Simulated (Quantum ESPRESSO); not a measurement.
**How a calculation on a (001) slab of Na (cut from a parent of space group no. 229; 4 atoms in the cell) responds to its settings**

```
CELL_PARAMETERS angstrom
      4.29432     0.00000     0.00000
      0.00000     4.29432     0.00000
      0.00000     0.00000    16.31210
ATOMIC_POSITIONS crystal
  Na 0.00000 0.00000 0.43550
  Na 0.50000 0.50000 0.30652
  Na 0.00000 0.00000 0.69348
  Na 0.50000 0.50000 0.56449
```

Base run A: PBE, GBRV 1.5 ultrasoft (PBE) pseudopotentials (Quantum ESPRESSO), self-consistent single point.

Its settings: ecutwfc = 40 Ry; ecutrho = 200 Ry; occupations = smearing; smearing = fermi-dirac; degauss = 0.0099958 Ry; mixing_mode = local-TF; potentials = {Na: na_pbe_v1.5.uspp.F.UPF}; K_POINTS = automatic 6 6 1 0 0 0; conv_thr = 1e-09 Ry; mixing_beta = 0.4.

The starting cell comes from a database of computed structures (which also holds hypothetical and non-ambient phases and stackings), without a prior relaxation at this level. The slab is cut from that crystal, and its faces are unrelaxed. Its lattice was rescaled in the plane by a random factor within 2.5 % of one.

| run | change | largest force (eV/Å) |
|---|---|---|
| A | base | 0.023 |
| B | input_dft: default → pw91 [PW91] | 0.023 |
| C | input_dft: default → wc [Wu-Cohen GGA] | 0.030 |
| D | input_dft: default → b86bpbe [B86bPBE] | 0.020 |
| E | input_dft: default → vdw-df [vdW-DF] | 0.012 |
| F | input_dft: default → vdw-df2 [vdW-DF2] | 0.055 |
| G | input_dft: default → vdw-df-cx [vdW-DF-cx] | 0.036 |
| H | input_dft: default → vdw-df-obk8 [optB88-vdW] | 0.031 |
| I | input_dft: default → vdw-df-ob86 [optB86b-vdW] | 0.029 |
| J | input_dft: default → vdw-df2-b86r [rev-vdW-DF2] | 0.023 |

Run C against A: The largest force goes from 0.023 to 0.030 eV/Å.

Run B against A: The largest force stays at 0.023 eV/Å.
